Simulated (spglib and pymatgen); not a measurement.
Space group I4/mmm (No. 139); a = b = 8.7088 Å, c = 4.9920 Å, α = β = γ = 90.00°

```csv
atom,site,symmetry,x,y,z
Y,2a,4/mmm,0.0000,0.0000,0.0000
Al,8i,m2m.,0.0000,0.3419,0.0000
Al,8j,m2m.,0.0000,0.2223,0.5000
Fe,8f,..2/m,0.2500,0.2500,0.2500
```

In the conventional cell, repeated periodically, the Fe atom at (0.2500, 0.2500, 0.2500) of the first cell is removed; no atom relaxes.

What space group results, and how do the sites split?

Monoclinic, point group 2/m (order 4, from 16), Pearson symbol mS50. Sites in one of the equivalent settings:

Space group C2/m (No. 12); a = 12.3161 Å, b = 12.3161 Å, c = 4.9920 Å, α = 90.00°, β = 90.00°, γ = 90.00°

| atom | site | symmetry | x | y | z |
|---|---|---|---|---|---|
| Y | 4i | m | 0.2500 | 0.0000 | 0.2500 |
| Al | 8j | 1 | 0.4210 | 0.1710 | 0.2500 |
| Al | 8j | 1 | 0.0790 | 0.1710 | 0.2500 |
| Al | 8j | 1 | 0.1388 | 0.1112 | 0.7500 |
| Al | 8j | 1 | 0.1388 | 0.3888 | 0.2500 |
| Fe | 2d | 2/m | 0.0000 | 0.5000 | 0.5000 |
| Fe | 4f | -1 | 0.2500 | 0.2500 | 0.5000 |
| Fe | 2b | 2/m | 0.0000 | 0.5000 | 0.0000 |
| Fe | 4e | -1 | 0.2500 | 0.2500 | 0.0000 |
| Fe | 2c | 2/m | 0.5000 | 0.5000 | 0.5000 |

The structure is the DFT-relaxed one (GGA, GGA+U or r2SCAN) of Materials Project entry mp-4656. By spglib and pymatgen, symprec 0.01 Å.
